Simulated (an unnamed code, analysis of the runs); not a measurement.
**pyrazine, between Ni atomic chains**

Where do the molecule's levels lie against the Fermi level, and what passes?

Program: the unnamed code. Level of theory: DFT PBE, plane waves, PAW; relaxation of a junction, electrodes held but for their tips, in the first sound run; inputs show where later runs differ. Results are calculated unless marked as measured.

This is a report of a sequence of runs, with most program output left out.

## (1) Set-up

The cell holds 22 atoms: 12 Ni, 2 N, 4 C and 4 H. Its edges and angles: a = 10.630 Å, b = 7.000 Å, c = 30.989 Å, α = 90.0°, β = 90.0°, γ = 90.0°. Electrodes: Ni atomic chain; the apex atoms were set 7.009 Å apart; the free molecule is c1cnccn1. Regions: lower lead, 6 atoms (6 Ni); bridge, 10 atoms (2 N, 4 C and 4 H); upper lead, 6 atoms (6 Ni). Vacuum lies along a and b. The structure is stacked along c, and the current runs across the ab planes.

## (2) Relaxing the junction

The bridge and the electrodes' tips relax, while 8 atoms stay at the lead's spacing, so that the ends still repeat as a lead. A lower cutoff serves here, since only the geometry is wanted.

The input, input.yaml:

```yaml
crystal:
  lattice:
    - [10.63, 0.0, 0.0]
    - [0.0, 7.0, 0.0]
    - [0.0, 0.0, 30.9886495925]
  atoms:
    - { symbol: Ni, position: [0.500000021, 0.499984017, 0.0], spin: 1.0 }
    - { symbol: Ni, position: [0.500000021, 0.499984017, 0.070348338], spin: 1.0 }
    - { symbol: Ni, position: [0.500000021, 0.499984017, 0.140696676], spin: 1.0 }
    - { symbol: Ni, position: [0.500000021, 0.499984017, 0.211045014], spin: 1.0 }
    - { symbol: Ni, position: [0.500000021, 0.499984017, 0.281393353], spin: 1.0 }
    - { symbol: Ni, position: [0.500000021, 0.499984017, 0.351741691], spin: 1.0 }
    - { symbol: "N", position: [0.500000015, 0.499997942, 0.419072795] }
    - { symbol: C, position: [0.392576879, 0.500002666, 0.442475673] }
    - { symbol: C, position: [0.392577012, 0.500002479, 0.487175981] }
    - { symbol: "N", position: [0.500000089, 0.499998301, 0.510578867] }
    - { symbol: C, position: [0.607423233, 0.500004053, 0.487176003] }
    - { symbol: C, position: [0.607423141, 0.500002897, 0.442475673] }
    - { symbol: H, position: [0.305669169, 0.500015983, 0.424185765] }
    - { symbol: H, position: [0.305669325, 0.500015101, 0.505465719] }
    - { symbol: H, position: [0.694330503, 0.500015611, 0.505466063] }
    - { symbol: H, position: [0.694330831, 0.500014476, 0.424185871] }
    - { symbol: Ni, position: [0.500000021, 0.499984017, 0.577909971], spin: 1.0 }
    - { symbol: Ni, position: [0.500000021, 0.499984017, 0.648258309], spin: 1.0 }
    - { symbol: Ni, position: [0.500000021, 0.499984017, 0.718606647], spin: 1.0 }
    - { symbol: Ni, position: [0.500000021, 0.499984017, 0.788954986], spin: 1.0 }
    - { symbol: Ni, position: [0.500000021, 0.499984017, 0.859303324], spin: 1.0 }
    - { symbol: Ni, position: [0.500000021, 0.499984017, 0.929651662], spin: 1.0 }
magnetization:
  spin_polarized: true
kpoints:
  mp_grid: { grid: [1, 1, 1] }
scf:
  occupations: { method: fermi_dirac, width: 0.1 }
hamiltonian:
  xc: pbe
relax:
  constraints: [{ sites: [0, 1, 2, 3, 18, 19, 20, 21] }]
  f_tol: 0.07
  max_steps: 30
basis:
  ecutwfc: "340 eV"
```

Run with:

```
$ dft run input.yaml --threads 8 --pin off --max-ram 16384MiB --backend cpu --events-out ev --progress --plain --runs-dir out
```

Elapsed: 92 s, on 8 threads of Arm Neoverse V1, shared host; peak memory 2.2 GiB.

Relaxation path:

```tsv
step	energy less that of the first step (eV)	largest force component (eV/Å)
1	0.0000	1.1760
2	-0.1052	0.9209
3	-0.1767	0.8237
4	-0.2370	0.1159
5	-0.2389	0.0244
```

The run keeps the 4 symmetry operations that it works with, so distortions that break them were not tested.

The atoms that moved most (Å):

```tsv
atom	dx	dy	dz	length
Ni6	0.000	0.000	0.158	0.158
Ni17	0.000	0.000	-0.158	0.158
Ni5	0.000	0.000	0.091	0.091
Ni18	0.000	0.000	-0.091	0.091
H15	0.025	0.000	-0.020	0.032
H13	-0.025	0.000	0.020	0.032
H16	0.025	0.000	0.020	0.032
H14	-0.025	0.000	-0.020	0.032
```

Numbers from this step:

| Item | Value |
| --- | --- |
| energy at zero smearing | -71878.1288 eV |
| total moment | 13.04 μB |
| absolute moment | 13.98 μB |

Site moment by atom:

```tsv
atom	site moment (μB)
Ni1	1.10
Ni2	1.10
Ni3	1.11
Ni4	1.08
Ni5	1.12
Ni6	0.81
N7	-0.03
C8	0.00
C9	0.00
N10	-0.03
C11	0.00
C12	0.00
H13	0.00
H14	0.00
H15	0.00
H16	0.00
Ni17	0.81
Ni18	1.12
Ni19	1.08
Ni20	1.11
Ni21	1.10
Ni22	1.10
```

The largest force component on a free atom ends at 0.024 eV/Å, under the limit of 0.07. The apex atoms end 6.69 Å apart, and their nearest bridge atoms lie at 1.91 Å (Ni–N) and 1.91 Å (Ni–N).

## (3) Transmission between the leads, functional PBE

This step: DFT PBE, plane waves, PAW; transmission of a junction between electrodes (unnamed code).

The cell is now read as a scatterer between two semi-infinite leads, named by two sites one period apart. The scattering states in its self-consistent potential are matched to the leads' states at each energy. One point across is taken, as for a wire in vacuum.

The input, input.yaml:

```yaml
crystal:
  lattice:
    - [10.63, 0.0, 0.0]
    - [0.0, 7.0, 0.0]
    - [0.0, 0.0, 30.9886495925]
  atoms:
    - { symbol: Ni, position: [0.5, 0.499984017, 4.5e-09], spin: 1.0 }
    - { symbol: Ni, position: [0.5, 0.499984017, 0.0703483425], spin: 1.0 }
    - { symbol: Ni, position: [0.5, 0.499984017, 0.1406966805], spin: 1.0 }
    - { symbol: Ni, position: [0.5, 0.499984017, 0.211045019], spin: 1.0 }
    - { symbol: Ni, position: [0.5, 0.4999893132, 0.2843450776], spin: 1.12 }
    - { symbol: Ni, position: [0.5, 0.499990504, 0.356852682], spin: 0.81 }
    - { symbol: "N", position: [0.5, 0.499993883, 0.4184088692] }
    - { symbol: C, position: [0.3920591003, 0.4999923033, 0.4425220117] }
    - { symbol: C, position: [0.3920591003, 0.4999923033, 0.4871296593] }
    - { symbol: "N", position: [0.5, 0.499993883, 0.5112428018] }
    - { symbol: C, position: [0.6079408997, 0.4999923033, 0.4871296593] }
    - { symbol: C, position: [0.6079408997, 0.4999923033, 0.4425220117] }
    - { symbol: H, position: [0.3033496727, 0.4999978084, 0.4248418218] }
    - { symbol: H, position: [0.3033496727, 0.4999978084, 0.5048098492] }
    - { symbol: H, position: [0.6966503273, 0.4999978084, 0.5048098492] }
    - { symbol: H, position: [0.6966503273, 0.4999978084, 0.4248418218] }
    - { symbol: Ni, position: [0.5, 0.499990504, 0.572798989], spin: 0.81 }
    - { symbol: Ni, position: [0.5, 0.4999893132, 0.6453065934], spin: 1.12 }
    - { symbol: Ni, position: [0.5, 0.499984017, 0.718606652], spin: 1.0 }
    - { symbol: Ni, position: [0.5, 0.499984017, 0.7889549905], spin: 1.0 }
    - { symbol: Ni, position: [0.5, 0.499984017, 0.8593033285], spin: 1.0 }
    - { symbol: Ni, position: [0.5, 0.499984017, 0.9296516665], spin: 1.0 }
magnetization:
  spin_polarized: true
kpoints:
  mp_grid: { grid: [1, 1, 3] }
scf:
  occupations: { method: fermi_dirac, width: 0.05 }
hamiltonian:
  xc: pbe
output:
  transmission:
    leads: [[21, 0]]
    e_range: [-2.0, 2.0]
    de: 0.035
    kmesh: [1, 1]
    reduced_basis: true
  dos: { projected: true, e_range: [-5, 4] }
  write_potential: true
  write_density: true
  volumetric_format: npy
  elf: true
```

The job ended after 23 min (8 threads; peak memory 7.8 GiB; 2.9 h of CPU time).

This step gave:

* energy at zero smearing: -71878.8493 eV
* total moment: 13.20 μB
* absolute moment: 14.14 μB
* transmission at the energy nearest the Fermi level, spin up: 0.001116
* transmission at the energy nearest the Fermi level, spin down: 0.8329
* channels at the energy nearest the Fermi level, spin up: 1
* channels at the energy nearest the Fermi level, spin down: 5
* step of the lead's Hamiltonian: 57.8 meV
* conductance of the lead as this run defines it: 3.000 G₀
* conductance of the junction: 0.4176 G₀

Table of transmission by energy, zero at the Fermi level:

```tsv
energy (eV)	spin up	spin down
-2.00	0.148	0.00271
-1.90	0.162	0.00252
-1.79	0.183	0.00268
-1.69	0.235	0.00471
-1.58	0.315	0.0339
-1.48	0.452	0.200
-1.37	0.636	0.306
-1.23	0.961	0.405
-1.16	1.38	0.484
-1.12	0.871	0.522
-1.02	0.973	0.598
-0.92	1.13	0.634
-0.88	1.18	0.648
-0.81	0.461	0.690
-0.70	0.0222	0.805
-0.60	1.6e-4	0.955
-0.49	2.2e-5	1.02
-0.39	2.2e-4	1.02
-0.28	4.7e-4	1.13
-0.18	7.2e-4	1.02
-0.07	9.6e-4	0.930
-0.01	0.00112	0.833
0.07	0.00128	0.777
0.17	0.00152	0.651
0.28	0.00179	0.530
0.38	0.00207	0.405
0.48	0.00237	0.260
0.59	0.00270	0.0942
0.69	0.00305	0.00112
0.80	0.00345	0.00177
0.91	0.00387	0.00234
1.01	0.00435	0.00285
1.11	0.00487	0.00334
1.22	0.00546	0.00383
1.36	0.00635	0.00454
1.47	0.00713	0.00514
1.57	0.00802	0.00583
1.68	0.00905	0.00663
1.78	0.0103	0.00760
1.89	0.0117	0.00879
1.99	0.0135	0.0103
```

Open channels of the lead against energy, zero at the Fermi level:

```tsv
energy (eV)	spin up	spin down
-2.00	3	1
-1.90	3	1
-1.79	4	3
-1.69	5	3
-1.58	5	3
-1.48	5	3
-1.37	6	3
-1.23	5	3
-1.12	5	4
-1.02	5	4
-0.92	5	4
-0.81	4	4
-0.70	2	5
-0.60	1	5
-0.49	1	5
-0.39	1	6
-0.28	1	6
-0.18	1	6
-0.07	1	5
-0.01	1	5
0.07	1	5
0.17	1	4
0.28	1	4
0.38	1	4
0.48	1	3
0.59	1	3
0.69	1	1
0.80	1	1
0.91	1	1
1.01	1	1
1.11	1	1
1.22	1	1
1.36	1	1
1.47	1	1
1.57	1	1
1.68	1	1
1.78	1	1
1.89	1	1
1.99	1	1
```

Projected DOS an atom over height of the atomic layer and energy from the Fermi level. Layers: Ni Ni Ni Ni Ni Ni N C2 C2 N Ni Ni Ni Ni Ni Ni (hydrogen named only where alone); broadened by a Gaussian of 0.15 eV, since few k-points sample the long cell.

Ten even steps from '_' (0.00 states/eV) to '@' (7.44 states/eV), each cell a mean:
```
________________________________
________________________________
..__..____..________..____..__..
............________............
::--::----::________::----::--::
==----====++________++====----==
======++==**________**==++======
++++++++++##________##++++++++++
**++******@@________@@******++**
************________************
++++++**++::________::++**++++++
--==--::--..________..--::--==--
......__::..________..::__......
........::____________::........
::..::::..____________..::::..::
........________________........
________________________________
______________....______________
________________________________
________________________________
________________________________
________________________________
```
Columns: height of the atomic layer (Å) from 1.4e-7 to 28.8 (not evenly spaced); rows upwards: energy from the Fermi level (eV) from -4.97 to 1.47.

Spin density in the ca plane at fractional y = 0.500, with atoms of Ni and N and C and H within 0.2 Å of it.

Ten even steps from '0' (0.0 e/Å³) to '9' (2.7 e/Å³), each cell a mean:
```
00000000000000000000000000000000000000000000
00000000000000000000000000000000000000000000
00000000000000000000000000000000000000000000
00000000000000000000000000000000000000000000
00000000000000000000000000000000000000000000
00000000000000000000000000000000000000000000
00000000000000000000000000000000000000000000
00000000000000000000000000000000000000000000
00000000000000000000000000000000000000000000
00000000000000000000000000000000000000000000
00011000011000000000000000011000011000001100
00395000275000000000000000057200059300039500
00253000143000000000000000024100035200025300
00000000000000000000000000000000000000000000
00000000000000000000000000000000000000000000
00000000000000000000000000000000000000000000
00000000000000000000000000000000000000000000
00000000000000000000000000000000000000000000
00000000000000000000000000000000000000000000
00000000000000000000000000000000000000000000
00000000000000000000000000000000000000000000
00000000000000000000000000000000000000000000
00000000000000000000000000000000000000000000
00000000000000000000000000000000000000000000
```
Columns run along c (16.0 Å, from fractional 0.25 to 0.77 of the cell), rows up along a (10.6 Å). Atoms in or near the plane, at fractional coordinates: Ni at (0.28, 0.50), Ni at (0.36, 0.50), N at (0.42, 0.50), C at (0.44, 0.39), C at (0.49, 0.39), N at (0.51, 0.50), C at (0.49, 0.61), C at (0.44, 0.61), H at (0.42, 0.30), H at (0.50, 0.30), H at (0.50, 0.70), H at (0.42, 0.70), Ni at (0.57, 0.50), Ni at (0.65, 0.50) and more.

Electrostatic potential energy in the ca plane at fractional y = 0.500, with atoms of Ni and N and C and H within 0.2 Å of it. With pseudopotentials it is smooth inside the atoms' cores, unlike the true potential.

Values in eV, 13 rows by 16 columns, each cell a mean:
```
  2   2   2   2   1   1   1   1   1   1   1   1   1   1   1   2
  2   2   2   2   2   1   1   1   0   0   0   1   1   1   2   2
  2   2   2   2   2   1   1   0  -1   0  -1   0   1   1   2   2
  2   2   2   2   2   1   1  -3 -18  -2 -18  -4   1   1   2   2
  1   0   1   0   1   1  -1  -3 -37 -29 -37  -3  -1   1   1   0
 -6 -27  -9 -21 -16 -13 -23 -10 -39 -28 -40 -10 -23 -14 -15 -22
-19 -58 -24 -48 -38 -34 -51 -29 -40  -7 -39 -30 -50 -35 -37 -49
 -3 -14  -4 -11  -8  -7 -13  -5 -42 -36 -43  -5 -12  -7  -8 -11
  1   1   1   1   1   1   0  -3 -33 -19 -33  -4   0   1   1   1
  2   2   2   2   2   1   1  -2 -11  -1 -11  -3   1   1   2   2
  2   2   2   2   2   1   1   0   0   0   0   0   1   1   2   2
  2   2   2   2   2   1   1   1   0   0   0   1   1   1   2   2
  2   2   2   2   1   1   1   1   1   1   1   1   1   1   1   2
```
Columns run along c (16.0 Å, from fractional 0.16 to 0.68 of the cell; values clipped at the 3rd and 97th percentile), rows up along a (10.6 Å). Atoms in or near the plane, at fractional coordinates: Ni at (0.21, 0.50), Ni at (0.28, 0.50), Ni at (0.36, 0.50), N at (0.42, 0.50), C at (0.44, 0.39), C at (0.49, 0.39), N at (0.51, 0.50), C at (0.49, 0.61), C at (0.44, 0.61), H at (0.42, 0.30), H at (0.50, 0.30), H at (0.50, 0.70), H at (0.42, 0.70), Ni at (0.57, 0.50) and more.

ELF in the ca plane at fractional y = 0.500, with atoms of Ni and N and C and H within 0.2 Å of it. It is the smooth field of the valence electrons, not physical close to the nuclei.

Ten even steps from '0' (0.00 × 1e-1) to '9' (9.98 × 1e-1), each cell a mean:
```
00000000000000000000000000000000000000000000
00000000000000000000000000000000000000000000
00000000000000000000000000000000000000000000
00000000000000000000023100001221000000000000
00000000000000000000378620015885000000000000
00000000000000000001699950039998200000000000
11110000001111110001799972159998200011111100
22211111111122221000599974369997100112222111
23221122221123321100158646745862001123332112
23211122211123311111135327832542111112321112
22223212223222223322667855557866312322222321
22246421235422135523852641036338424541224642
22234322234422224422765752247658414432223432
23212112212113222211357646746754212222321211
23211122211123321110036317822541011112321112
22221122221223321100279865658984001122322112
11111111111122211000699973269998100012221111
00000000000011100001799971059998200001110000
00000000000000000000599840028997100000000000
00000000000000000000156410003663000000000000
00000000000000000000001000000110000000000000
00000000000000000000000000000000000000000000
00000000000000000000000000000000000000000000
00000000000000000000000000000000000000000000
```
Columns run along c (16.0 Å, from fractional 0.16 to 0.68 of the cell), rows up along a (10.6 Å). Atoms in or near the plane, at fractional coordinates: Ni at (0.21, 0.50), Ni at (0.28, 0.50), Ni at (0.36, 0.50), N at (0.42, 0.50), C at (0.44, 0.39), C at (0.49, 0.39), N at (0.51, 0.50), C at (0.49, 0.61), C at (0.44, 0.61), H at (0.42, 0.30), H at (0.50, 0.30), H at (0.50, 0.70), H at (0.42, 0.70), Ni at (0.57, 0.50) and more.

By hand: the program gives 4.3479 × 10^13 S/m² over the cell's cross-section of 74.41 Å² = 7.441 × 10^-19 m², so one cell conducts 3.235 × 10^-5 S. Divided by G0 = 2e²/h = 7.748 × 10^-5 S this is 0.418 G0, a resistance of 30.9 kΩ.

The conductance is 0.418 G₀, with 1 spin-up and 5 spin-down channels open in the lead. The value hangs on where a semilocal functional puts the molecule's levels, which is known only roughly. The lead's Hamiltonian steps by 57.8 meV, which the program calls too much for a lead. The largest term of the program's error estimate is 6 %.

## (4) Landauer integrals

This step: Landauer integrals over the computed T(E), interpolated linearly between its energies (analysis of the runs above).

Conductance and thermopower are moments of T(E) over the thermal window; sliding the window along E stands for a gate that leaves T(E) rigid.

This step gave:

| Item | Value |
| --- | --- |
| conductance at 300 K, interpolated from T(E) | 0.4178 G₀ |
| thermopower at 300 K | 9.544 μV/K |
| Lorenz number over L0 | 1.008 |
| spin polarisation of the transmission | -99.73 % |

T(E) held rigid; rough near sharp steps of T(E). The conductance at 300 K by shift of the leads' level:

```tsv
shift of the leads' level (eV)	conductance at 300 K (G₀)
-1.6	0.168
-1.4	0.432
-1.2	0.762
-1.0	0.801
-0.8	0.586
-0.6	0.474
-0.4	0.516
-0.2	0.519
0.0	0.418
0.2	0.310
0.4	0.189
0.6	0.0421
0.8	0.00266
1.0	0.00355
1.2	0.00454
1.4	0.00571
1.6	0.00718
```

T(E) held rigid; rough near sharp steps of T(E). The thermopower at 300 K by shift of the leads' level:

```tsv
shift of the leads' level (eV)	thermopower at 300 K (μV/K)
-1.6	-35.1
-1.4	-23.4
-1.2	-13.9
-1.0	-6.63
-0.8	35.0
-0.6	-7.23
-0.4	-2.45
-0.2	5.02
0.0	9.54
0.2	14.0
0.4	25.5
0.6	117
0.8	0.268
1.0	-9.78
1.2	-8.52
1.4	-8.31
1.6	-8.67
```

The two levels move by half the bias each and T(E) is held rigid. The current from the zero-bias T(E) by bias:

```tsv
bias (V)	current from the zero-bias T(E) (μA)
0.000	0
0.100	3.25
0.200	6.52
0.300	9.80
0.400	13.0
0.500	16.2
0.600	19.4
0.700	22.4
0.800	25.2
0.900	27.8
1.000	30.3
1.100	32.7
1.200	34.8
1.300	36.7
1.400	38.4
1.500	40.2
1.600	42.2
1.700	44.8
1.800	47.9
1.900	51.2
2.000	54.4
```

By hand, Mott's formula: S = −(π²k²T/3e) d ln T/dE, and π²k²T/3e = 7.33 μV/K × eV at 300 K. The computed T is 0.931 at -0.075 eV and 0.778 at +0.065 eV (both spins added), so d ln T/dE ≈ -1.28 per eV and S ≈ 9.39 μV/K, against 9.54 from the integrals.

The thermopower is 9.54 μV/K. The Lorenz ratio is 1.01, where the Wiedemann-Franz law gives 1. These values rest on a semilocal level alignment and on the mesh across the current. Moving the level by up to 0.1 eV either way gives 8.1 to 11 μV/K.

(Continued in part 2 of 2.)

[Logs are printed without paths, hosts, clocks, repeated set-up lines and the standing remarks that a program may print on its own settings, such as how far it seeks lower states.]

[Hosts, paths, dates, database ids (printed as entryN), source tags and the programs' standing remarks are cut or masked in the printed files.]
